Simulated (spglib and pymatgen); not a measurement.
Simulated powder pattern, Fe Kα, λ = 1.93735 Å (kinematic, ideal powder, no thermal factors, no anomalous dispersion; the 14 strongest lines at most, above 1 %, up to 2θ = 90°):

```csv
2θ (°),I/Imax (%)
29.65,100
30.25,29
34.14,21
38.95,30
39.11,18
40.91,33
46.39,39
48.24,19
49.58,17
58.37,26
58.84,16
59.19,16
68.45,21
88.70,18
```

Question: Which structure gives this pattern?
A) Yb3CeS6, P2₁/m (No. 11), a = 11.2579 Å, b = 4.1711 Å, c = 11.4113 Å, α = γ = 90.00°, β = 107.39°
B) Ce(YS2)3, P2₁/m (No. 11), a = 11.0887 Å, b = 3.9901 Å, c = 11.3667 Å, α = γ = 90.00°, β = 108.56°
C) YbCeS3, Cmcm (No. 63), a = 3.8681 Å, b = 13.2013 Å, c = 9.2413 Å, α = β = γ = 90.00°
D) Yb2GeS4, P2₁/m (No. 11), a = 6.4932 Å, b = 6.6608 Å, c = 7.6784 Å, α = γ = 90.00°, β = 107.58°

Answer: C, YbCeS3, Cmcm (No. 63), a = 3.8681 Å, b = 13.2013 Å, c = 9.2413 Å, α = β = γ = 90.00°

Other candidates: Yb3CeS6, DFT-relaxed, Materials Project mp-563013; Ce(YS2)3, DFT-relaxed, Materials Project mp-1006324; Yb2GeS4, DFT-relaxed, Materials Project mp-1103823.

The structure is the DFT-relaxed one (GGA, GGA+U or r2SCAN) of Materials Project entry mp-1079021. By spglib and pymatgen, symprec 0.01 Å.
